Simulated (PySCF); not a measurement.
**A small calculation by hand: chemical shift, span and skew from a shielding tensor**

C₂H₅BFNO, SMILES NB1OC[C@@H]1F. Atoms are numbered in the order given.

```xyz
11

N      2.0757    -0.1842    -0.2136
B      0.6940    -0.3227    -0.1152
O     -0.1330    -1.1463    -0.8619
C     -1.3192    -0.5602    -0.2586
C     -0.5125     0.3120     0.7282
F     -0.7431     1.6751     0.6353
H      2.6038     0.4596     0.3602
H      2.6261    -0.6842    -0.9023
H     -1.9687    -1.3377     0.1769
H     -1.8883     0.0424    -0.9853
H     -0.6312     0.0071     1.7814
```
Charge 0, spin multiplicity 1.

Geometry optimised at B3LYP-D3(BJ)/def2-SVP. The structure was generated by enumeration; whether it is a known compound was not checked. The values are those of a single conformer.

GIAO shieldings from HF/pcSseg-1 (PySCF), non-relativistic, no solvent. The symmetric part of the tensor of C4 has the principal values 103.1, 106.6, 154.5 ppm. The same nucleus in TMS has σ = 192.6 ppm at this level (PySCF, at its B3LYP-D3(BJ)/def2-TZVP geometry).

**Question.** Work out the isotropic shielding, the ¹³C shift against TMS, the span and the skew.

**Answer.** 
σ(iso) = (σ11 + σ22 + σ33)/3 = 121.4 ppm. δ = σ(ref) − σ(iso) = 192.6 − (121.4) = 71.2 ppm.
Span Ω = σ33 − σ11 = 51.4 ppm. Skew κ = 3(σ(iso) − σ22)/Ω = 0.86. Tumbling in solution averages the tensor to δ; in a static solid the shielding alone would spread this spin-1/2 line over Ω.
